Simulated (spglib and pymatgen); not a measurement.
Space group I4/mmm (No. 139); a = b = 4.2813 Å, c = 11.0714 Å, α = β = γ = 90.00°

```json
[
 {"atom": "Nd", "site": "2a", "symmetry": "4/mmm", "x": "0.0000", "y": "0.0000", "z": "0.0000"},
 {"atom": "Ag", "site": "4d", "symmetry": "-4m2", "x": "0.0000", "y": "0.5000", "z": "0.2500"},
 {"atom": "Ge", "site": "4e", "symmetry": "4mm", "x": "0.0000", "y": "0.0000", "z": "0.3904"}
]
```

Task: Describe the stacking of atomic layers parallel to (110) and the surface mesh of an ideal cut.

Result: Surface mesh 6.055 Å × 6.309 Å, angle 118.7°, area 33.52 Å². The stacking repeats (up to a lateral shift) every 3.027 Å. Layers (atoms within 0.1 Å grouped), per mesh:

```csv
layer,height (Å),atoms,gap to next (Å)
1,0.00,Ag2,1.51
2,1.51,Ge2 Nd,1.51
```

The structure is the DFT-relaxed one (GGA, GGA+U or r2SCAN) of Materials Project entry mp-4229. Analysis: spglib and pymatgen, 0.01 Å.
